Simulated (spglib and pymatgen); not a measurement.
The cell below is in an arbitrary setting: basis, origin, orientation and order of atoms are not standard.

```
Y3Ni
1.0
   -6.87260     9.81303     6.32818
    0.00000     9.81303     6.32818
    0.00000     0.00000    -6.32818
Ni Y
4 12
Direct
  0.80400   0.30533   0.07288
  0.07220   0.53713   0.07288
  0.57220   0.03713   0.68560
  0.30400   0.80533   0.68560
  0.85852   0.56932   0.62797
  0.35852   0.43230   0.13051
  0.22663   0.38270   0.48259
  0.72663   0.88270   0.27589
  0.64957   0.45976   0.48259
  0.01768   0.91016   0.62797
  0.85852   0.93230   0.99095
  0.01768   0.27314   0.99095
  0.51768   0.41016   0.76753
  0.51768   0.77314   0.13051
  0.35852   0.06932   0.76753
  0.14957   0.95976   0.27589
```

Determine the space group and list the independent atoms.

Orthorhombic, point group mmm, Pearson symbol oP16; the primitive cell holds 16 atoms. Sites, in one of the equivalent choices of origin:

Space group Pnma (No. 62); a = 6.873 Å, b = 9.813 Å, c = 6.328 Å, α = 90.00°, β = 90.00°, γ = 90.00°

```tsv
atom	site	symmetry	x	y	z
Y	8d	1	0.1704	0.0685	0.1802
Y	4c	.m.	0.0385	0.2500	0.6466
Ni	4c	.m.	0.3841	0.2500	0.4436
```

Coordinates from mp-1105633 of the Materials Project (computed, not measured). Analysis: spglib and pymatgen, 0.01 Å.
